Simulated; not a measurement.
**Unnamed-code run on Na2Cl (P4/mmm, 6 atoms in the cell): self-consistent single point**

Method: LDA (PW92), PAW files made with PBE (plane waves; the unnamed code).

The input file:

Input for a build of the unnamed code from before 0.2:
```yaml
crystal:
  lattice:
    - [3.567469, 0.000000, 0.000000]
    - [0.000000, 3.567469, 0.000000]
    - [0.000000, 0.000000, 12.632866]
  atoms:
    - { symbol: Na, position: [0.000000, 0.000000, 0.226900] }
    - { symbol: Na, position: [0.000000, 0.000000, 0.773100] }
    - { symbol: Na, position: [0.000000, 0.000000, 0.500000] }
    - { symbol: Na, position: [0.500000, 0.500000, 0.000000] }
    - { symbol: Cl, position: [0.500000, 0.500000, 0.359180] }
    - { symbol: Cl, position: [0.500000, 0.500000, 0.640820] }
basis:
  ecutwfc: 30.9 Ry
kpoints:
  mp_grid: { grid: [8, 8, 2] }
hamiltonian:
  xc: lda
  pseudopotentials: { paw: { folder: ./paw }, kind: paw }
scf:
  occupations: { method: fermi_dirac, width: 0.01 Ry }
output:
  forces: true
  eigenvalues: true
  stress: true
```

Log, with long lists cut:

```
WARN dft: RAYON_NUM_THREADS=1 ignored (pool sized by the plan → 1); use --threads N
scf.n_bands auto-derived: 32 (N_el = 50.0; filled up to band 25; 31 by the electrons, moments and atoms)
Pseudopotentials: kind: paw
Pseudopotential: Na, paw, valence charge 9
Pseudopotential: Cl, paw, valence charge 7
Crystal: 6 atoms, lattice volume = 160.776 Å³
Basis set: ecut = 420.4159175005146 eV, 3103 PW (Γ)
Bands: 32, of which v1, the nominal top of the filled ones, is band 25 counted from 1 (24 counted from 0)
Symmetry: 16 space group operations
Space group: P4/mmm (ITA 123), of the structure as read, at distance tolerance 5.4e-5 Å
k-points: 30 of 128
PAW frozen core: Na, regenerated for the run's functional, and the local potential with it
PAW frozen core: Cl, regenerated for the run's functional, and the local potential with it
Initial density: superposition of atomic densities (chi_scale 0.1, normalization cell, long waves of neutral atoms (reshape's long-wave potential 4.16 eV rms, cloud 2.68 Å wide))
Initial wavefunctions: pseudopotential atomic-orbital guess
Eigensolver: davidson
Functional: x = slater, c = lda
SCF iter   1: F=—  HF=-7964.520427 eV  |F-HF|=—  |Δ(HF+E_count)|=         —  Δρ=6.47e-2  dr2=1.11e1  ethr=3.10e-3  ⟨swp⟩=6.9  Hψ=4598  notcnv=0
all-band conjugate gradients solve this SCF's bands
preconditioner: auto → Kerker (q_TF=auto, 2.246 Å⁻¹)
SCF iter   2: F=—  HF=-7961.987521 eV  |F-HF|=—  |Δ(HF+E_count)|=    2.53e0  Δρ=2.37e-2  dr2=2.79e0  ethr=3.10e-3  ⟨swp⟩=3.0  Hψ=2211  notcnv=0  defer=3
SCF iter   3: F=—  HF=-7961.341886 eV  |F-HF|=—  |Δ(HF+E_count)|=   6.46e-1  Δρ=8.41e-3  dr2=9.72e-1  ethr=3.10e-3  ⟨swp⟩=4.0  Hψ=1891  notcnv=0  defer=4
SCF iter   4: F=—  HF=-7961.127917 eV  |F-HF|=—  |Δ(HF+E_count)|=   2.14e-1  Δρ=3.53e-3  dr2=4.16e-1  ethr=1.94e-3  ⟨swp⟩=3.3  Hψ=1405  notcnv=0  defer=1
SCF iter   5: F=—  HF=-7961.047875 eV  |F-HF|=—  |Δ(HF+E_count)|=   8.00e-2  Δρ=2.77e-3  dr2=1.59e-1  ethr=8.33e-4  ⟨swp⟩=3.0  Hψ=1280  notcnv=0  defer=1
SCF iter   6: F=—  HF=-7961.005697 eV  |F-HF|=—  |Δ(HF+E_count)|=   4.22e-2  Δρ=1.91e-3  dr2=2.05e-2  ethr=3.19e-4  ⟨swp⟩=3.3  Hψ=1245  notcnv=0
SCF iter   7: F=—  HF=-7961.002834 eV  |F-HF|=—  |Δ(HF+E_count)|=   2.86e-3  Δρ=1.11e-3  dr2=4.50e-3  ethr=4.09e-5  ⟨swp⟩=2.1  Hψ=1610  notcnv=0
SCF iter   8: F=—  HF=-7961.001684 eV  |F-HF|=—  |Δ(HF+E_count)|=   1.15e-3  Δρ=3.76e-4  dr2=9.44e-4  ethr=9.00e-6  ⟨swp⟩=2.0  Hψ=1563  notcnv=0
SCF iter   9: F=—  HF=-7961.001410 eV  |F-HF|=—  |Δ(HF+E_count)|=   2.74e-4  Δρ=1.39e-4  dr2=1.19e-4  ethr=1.89e-6  ⟨swp⟩=2.0  Hψ=1053  notcnv=0
SCF iter  10: F=—  HF=-7961.001390 eV  |F-HF|=—  |Δ(HF+E_count)|=   1.95e-5  Δρ=6.27e-5  dr2=7.27e-6  ethr=2.38e-7  ⟨swp⟩=2.9  Hψ=1679  notcnv=0
SCF iter  11: F=—  HF=-7961.001387 eV  |F-HF|=—  |Δ(HF+E_count)|=   3.19e-6  Δρ=2.66e-5  dr2=1.24e-6  ethr=1.45e-8  ⟨swp⟩=2.0  Hψ=1583  notcnv=0
SCF iter  12: F=—  HF=-7961.001387 eV  |F-HF|=—  |Δ(HF+E_count)|=   2.22e-8  Δρ=1.13e-5  dr2=2.69e-7  ethr=2.48e-9  ⟨swp⟩=2.0  Hψ=1600  notcnv=0
SCF iter  13: F=-7961.001387 eV  HF=-7961.001387 eV  |F-HF|=8.95e-9  |Δ(HF+E_count)|=   4.31e-8  Δρ=3.41e-6  dr2=4.37e-8  ethr=2.00e-10  ⟨swp⟩=8.0  Hψ=4672  notcnv=0
SCF 1 converged in 13 iterations: F = -7961.001387 eV  dr2 = 4.37e-8
SCF converged after 13 iterations
Free energy (F): -7961.001387 eV
Harris-Foulkes:  -7961.001387 eV  (|F-HF|=8.95e-9)
Internal energy: -7960.932876 eV  (E = F + TS)
E sigma→0 (E₀):  -7960.967132 eV
Entropy (-TS):   -0.068511 eV (-11.419 meV/atom)
Fermi energy:    3.703438 eV
--- Per-component energies (eV) ---
  E_band       = -972.291818
  E_kinetic    = 756.770302
  E_local      = -6814.743846  (includes V_loc(G=0)·N_el)
  E_nonlocal   = 1181.149133
  E_hartree    = 2363.875273
  E_xc         = -355.985013
  E_vxc        = -418.765004  (∫ρ·V_xc dr)
  E_paw        = -2348.923955  (= ΣΔE_a)
  E_vpaw       = -404.453237  (= ΣTr[D̂ρ^β])
  E_aug_tail   = 0.000322  (compensation charges beyond the density's cutoff)
  E_ewald      = -2744.019635
  E_core_change = 0.944544  (= ΣΔE_core)
  E_smearing   = -0.068511  (= −TS)
  E_closure    = -0.000000  (closes the sum)
  Σ components = -7961.001387   (vs F -7961.001387, Δ=0.00e0)
--- Forces (eV/Å), atoms counted from 1 ---
  atom   1  Na     0.00000000     0.00000000     0.20207387
  atom   2  Na     0.00000000     0.00000000    -0.20207387
  atom   3  Na    -0.00000000    -0.00000000     0.00000000
  atom   4  Na    -0.00000000    -0.00000000     0.00000000
  atom   5  Cl     0.00000000     0.00000000     0.05099642
  atom   6  Cl     0.00000000     0.00000000    -0.05099642
  max |Σ_I F_I| component: 6.36e-30 eV/Å
--- Stress (GPa, compression-positive) ---
       -2.226408       0.000000       0.000000
        0.000000      -2.226408       0.000000
        0.000000       0.000000      -1.521068
  P = ⅓ Tr σ = -1.9913 GPa (-19.913 kbar)
  The stress holds the Pulay correction. Without it, at fixed plane waves, as pw.x and ABINIT print it: P = -1.9946 GPa
--- Band table (eV; the first three rows and the last of 30) ---
  k-point 0: bands = ["-49.4809", "-49.1378", "-49.1378", "-48.6939", "-21.9898", "-21.9639", "-21.9639", "-21.6398", "-21.6391", "-21.6310", "-21.6310", "-21.6310", "-21.6310", "-21.2069", "-21.1851", "-21.1851", "-13.0160", "-12.8548", "-2.3398", [...]
  k-point 1: bands = ["-49.4809", "-49.1378", "-49.1378", "-48.6939", "-21.9898", "-21.9639", "-21.9639", "-21.6400", "-21.6389", "-21.6310", "-21.6310", "-21.6310", "-21.6310", "-21.2069", "-21.1851", "-21.1851", "-13.0160", "-12.8549", "-2.3310", [...]
  k-point 2: bands = ["-49.4807", "-49.1377", "-49.1376", "-48.6937", "-21.9890", "-21.9687", "-21.9635", "-21.6393", "-21.6386", "-21.6357", "-21.6356", "-21.6306", "-21.6305", "-21.2064", "-21.1896", "-21.1848", "-12.9744", "-12.8185", "-2.2584", [...]
  k-point 29: bands = ["-49.4784", "-49.1353", "-49.1353", "-48.6913", "-21.9908", "-21.9908", "-21.9809", "-21.6584", "-21.6584", "-21.6583", "-21.6583", "-21.6318", "-21.6312", "-21.2123", "-21.2123", "-21.2008", "-12.4761", "-12.3530", "-2.0014", [...]
```

The run converged in 13 iterations.

The starting cell comes from a database of computed structures (which also holds hypothetical and non-ambient phases and stackings), without a prior relaxation at this level. Its lattice was rescaled by a random factor within 2.5 % of one. The unnamed code's pressure includes its estimate of the finite-basis (Pulay) stress. The run gives no clean gap (levels at the Fermi energy touch, overlap or are partly filled at this smearing), which alone does not show that the compound is a metal.
